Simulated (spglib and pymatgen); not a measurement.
SrGaSn: hexagonal, a = 4.5655 Å, b = 4.5655 Å, c = 18.9603 Å, α = 90.00°, β = 90.00°, γ = 120.00°.

**Question.** Give the spacings of the planes (001) and (2 0 -1) and the angle between them.

**Answer.** d(001) = 18.960 Å, d(2 0 -1) = 1.966 Å, angle between normals 96.0°; both lie in the zone [010].

**Question.** Give the spacings of the planes (-2 1 2) and (-1 0 3) and the angle between them.

**Answer.** d(-2 1 2) = 2.219 Å, d(-1 0 3) = 3.352 Å, angle between normals 33.1°; both lie in the zone [341].

**Question.** Give the spacings of the planes (321) and (-2 3 2) and the angle between them.

**Answer.** d(321) = 0.906 Å, d(-2 3 2) = 1.476 Å, angle between normals 77.2°; both lie in the zone [1 -8 13].

Coordinates from mp-8914 of the Materials Project (computed, not measured). By spglib and pymatgen, symprec 0.01 Å.
